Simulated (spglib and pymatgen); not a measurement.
```cif
data_Cl24Cs8Li4Tm4
_chemical_formula_sum 'Cs8 Li4 Tm4 Cl24'
_space_group_name_H-M_alt 'Fm-3m'
_space_group_IT_number 225
_space_group_name_Hall '-F 4 2 3'
_cell_length_a 10.41712
_cell_length_b 10.41712
_cell_length_c 10.41712
_cell_angle_alpha 90.000
_cell_angle_beta 90.000
_cell_angle_gamma 90.000
loop_
_atom_site_label
_atom_site_type_symbol
_atom_site_symmetry_multiplicity
_atom_site_Wyckoff_symbol
_atom_site_fract_x
_atom_site_fract_y
_atom_site_fract_z
_atom_site_occupancy
Cs1 Cs 8 c 0.25000 0.25000 0.25000 1
Li1 Li 4 b 0.50000 0.50000 0.50000 1
Tm1 Tm 4 a 0.00000 0.00000 0.00000 1
Cl1 Cl 24 e 0.00000 0.00000 0.24904 1
```

### Question
Treat the ions as point charges Cs +1, Li +1, Tm +3, Cl -1: what are the Madelung potentials and the lattice sum per formula unit?

### Answer
Ewald energy -73.47 eV per Cs2LiTmCl6 (-7088 kJ/mol). Potentials: Cs (8c) -7.45 V, Li (4b) -12.18 V, Tm (4a) -22.04 V, Cl (24e) 8.96 V (zero of potential: the cell average). This is the point-charge term alone, without repulsion, polarisation or covalency.

Coordinates from mp-1112998 of the Materials Project (computed, not measured). Worked out with spglib and pymatgen to 0.01 Å.
